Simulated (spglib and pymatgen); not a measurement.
## Co2CuS4: a form to analyse

Space group Fd-3m, origin choice 1 (No. 227); a = 9.4213 Å, b = 9.4213 Å, c = 9.4213 Å, α = 90.00°, β = 90.00°, γ = 90.00°

| atom | site | symmetry | x | y | z |
|---|---|---|---|---|---|
| Co | 16d | .-3m | 0.6250 | 0.6250 | 0.6250 |
| Cu | 8a | -43m | 0.0000 | 0.0000 | 0.0000 |
| S | 32e | .3m | 0.1130 | 0.1130 | 0.3870 |

Task: Compute the powder pattern for Cu Kα radiation (λ = 1.54184 Å).

Result: Simulated powder pattern, Cu Kα, λ = 1.54184 Å (kinematic, ideal powder, no thermal factors, no anomalous dispersion; the 30 strongest lines at most, above 1 %, up to 2θ = 90°):

| 2θ (°) | d (Å) | I/Imax (%) | hkl |
|---|---|---|---|
| 16.30 | 5.439 | 14 | (111) |
| 26.76 | 3.331 | 36 | (220) |
| 31.49 | 2.841 | 100 | (311) |
| 38.21 | 2.355 | 42 | (400) |
| 47.27 | 1.923 | 12 | (422) |
| 50.33 | 1.813 | 50 | (511)+(333) |
| 55.15 | 1.665 | 80 | (440) |
| 57.91 | 1.592 | 2.0 | (531) |
| 62.33 | 1.490 | 4.2 | (620) |
| 64.90 | 1.437 | 12 | (533) |
| 69.07 | 1.360 | 7.4 | (444) |
| 71.52 | 1.319 | 2.9 | (551)+(711) |
| 75.52 | 1.259 | 7.3 | (642) |
| 77.88 | 1.227 | 16 | (553)+(731) |
| 81.78 | 1.178 | 11 | (800) |
| 87.95 | 1.110 | 3.9 | (822)+(660) |

Structure: Materials Project mp-3925, relaxed with DFT. Analysis: spglib and pymatgen, 0.01 Å.
